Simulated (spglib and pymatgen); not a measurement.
**TbMoO4F in P2₁/c**

```cif
data_F4Mo4O16Tb4
_chemical_formula_sum 'Tb4 Mo4 O16 F4'
_space_group_name_H-M_alt 'P21/c'
_space_group_IT_number 14
_space_group_name_Hall '-P 2ybc'
_cell_length_a 5.28716
_cell_length_b 12.48580
_cell_length_c 6.76100
_cell_angle_alpha 90.000
_cell_angle_beta 113.032
_cell_angle_gamma 90.000
loop_
_space_group_symop_operation_xyz
  'x, y, z'
  '-x, -y, -z'
  '-x, y+1/2, -z+1/2'
  'x, -y+1/2, z+1/2'
loop_
_atom_site_label
_atom_site_type_symbol
_atom_site_symmetry_multiplicity
_atom_site_Wyckoff_symbol
_atom_site_fract_x
_atom_site_fract_y
_atom_site_fract_z
_atom_site_occupancy
Tb1 Tb 4 e 0.63879 0.44845 0.30012 1
Mo1 Mo 4 e 0.07814 0.64325 0.13000 1
O1 O 4 e 0.00467 0.56902 0.33702 1
O2 O 4 e 0.23775 0.34710 0.09174 1
O3 O 4 e 0.30781 0.56543 0.03858 1
O4 O 4 e 0.19271 0.77667 0.20511 1
F1 F 4 e 0.45300 0.09763 0.03548 1
```

Task: Do the factor-group analysis of the Γ-point phonons.

Result: Point group 2/m, 28 atoms in the primitive cell, 84 modes. Γ = 21Ag + 21Bg + 21Au + 21Bu. Acoustic: Au + 2Bu. IR active: 20Au + 19Bu. Raman active: 21Ag + 21Bg. Silent: none. (Labels as in phonopy's character tables, standard setting.)

The structure is the DFT-relaxed one (GGA, GGA+U or r2SCAN) of Materials Project entry mp-561387. (spglib and pymatgen; tolerance 0.01 Å.)
